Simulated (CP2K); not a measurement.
Band structure of Ca3Lu (P1, 4 atoms in the cell).

```yaml
crystal:
  lattice:
    - [5.36177, 0.00000, 0.00000]
    - [0.00000, 5.36177, 0.00000]
    - [0.00000, 0.00000, 5.36177]
  atoms:
    - { symbol: Ca, position: [0.49684, 0.99898, 0.00843] }
    - { symbol: Ca, position: [0.99395, 0.49996, 0.99853] }
    - { symbol: Ca, position: [0.00265, 0.00248, 0.49072] }
    - { symbol: Lu, position: [0.50656, 0.49857, 0.50232] }
```

Level of theory: LDA (Pade form), GPW, DZVP-MOLOPT-SR-GTH basis, GTH-PADE potentials (GTH_POTENTIALS) (CP2K).

Settings: CUTOFF = 500 Ry; REL_CUTOFF = 50 Ry; SMEAR/METHOD = FERMI_DIRAC; ELECTRONIC_TEMPERATURE = 1578.21 K; KPOINTS/SCHEME = MONKHORST-PACK 3 3 3; XC_FUNCTIONAL = PADE; Ca/BASIS_SET = DZVP-MOLOPT-SR-GTH; Ca/POTENTIAL = GTH-PADE-q10; Lu/BASIS_SET = DZVP-MOLOPT-SR-GTH; Lu/POTENTIAL = GTH-PADE-q25; METHOD = GPW; EPS_DEFAULT = 1e-10; EXTRAPOLATION = USE_GUESS; NGRIDS = 5.

The starting cell comes from a database of computed structures (which also holds hypothetical and non-ambient phases and stackings), without a prior relaxation at this level. Its atoms were displaced at random from the sites of space group no. 221. Spin-orbit coupling is off. Values carry the incompleteness of an atom-centred basis.

Levels in eV from the Fermi level, bands 24 to 29:
```json
[
 {"point": "Γ", "24": "-4.57", "25": "-0.87", "26": "-0.87", "27": "-0.78", "28": "0.16", "29": "0.17"},
 {"point": "X", "24": "-3.37", "25": "-2.71", "26": "-0.27", "27": "0.18", "28": "0.34", "29": "0.34"},
 {"point": "M", "24": "-2.41", "25": "-1.63", "26": "-1.51", "27": "-1.51", "28": "0.53", "29": "0.53"},
 {"point": "R", "24": "-2.02", "25": "-1.23", "26": "-1.23", "27": "-1.23", "28": "-0.10", "29": "-0.10"}
]
```

Bands cross the Fermi level along this path, so the cell is metallic at this level.

Higher empty bands are left out: an atom-centred basis made for the valence describes them poorly.
